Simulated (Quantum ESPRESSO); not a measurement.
# Rb₂LiAsF₆: field gradients at the nuclei

```xyz
10
Lattice="0.0000 4.2627 4.2627 4.2627 0.0000 4.2627 4.2627 4.2627 0.0000" Properties=species:S:1:pos:R:3 pbc="T T T"
Rb     2.1313     2.1313     2.1313
Rb     6.3940     6.3940     6.3940
Li     4.2627     4.2627     4.2627
As     0.0000     0.0000     0.0000
F      4.2627     4.2627     2.0878
F      4.2627     4.2627     6.4376
F      2.0878     4.2627     4.2627
F      6.4376     4.2627     4.2627
F      4.2627     2.0878     4.2627
F      4.2627     6.4376     4.2627
```
The cell comes from the Materials Project (a computed structure). It is Rb2LiAsF6 in Fm-3m; whether this form has been observed was not checked. Stability against distortions was not tested.

Principal values are ordered |Vxx| ≤ |Vyy| ≤ |Vzz|, η = (Vxx − Vyy)/Vzz, and C_Q = eQVzz/h is given by its size. Cores are frozen. Against all-electron runs on small test molecules, this scheme's |Vzz| missed by −6 to +4 % (−29 % in KF) on F.

Quadrupole moments taken as inputs (sizes, barn, from the tables of PySCF and pymatgen): ⁸⁵Rb 0.276, ⁷Li 0.0401, ⁷⁵As 0.314.

Question: What do the calculations give at each independent site (field gradients by PBE PAW (JTH datasets; density from pw.x of a modified build of Quantum ESPRESSO, gradients reconstructed from it by a script), 22.5 Ha, k-mesh 5×5×5 through Γ)?

Answer: 
```
site                         site symmetry  Vzz (a.u.)   η_Q  ∣C_Q∣ (MHz)
---------------------------  -------------  ----------  ----  -----------
Rb (atoms 1, 2)                       -43m           0     –     0 (⁸⁵Rb)
Li (atom 3)                           m-3m           0     –      0 (⁷Li)
As (atom 4)                           m-3m           0     –     0 (⁷⁵As)
F (atoms 5, 6, 7, 8, 9, 10)            4mm       0.899  0.00            –
```
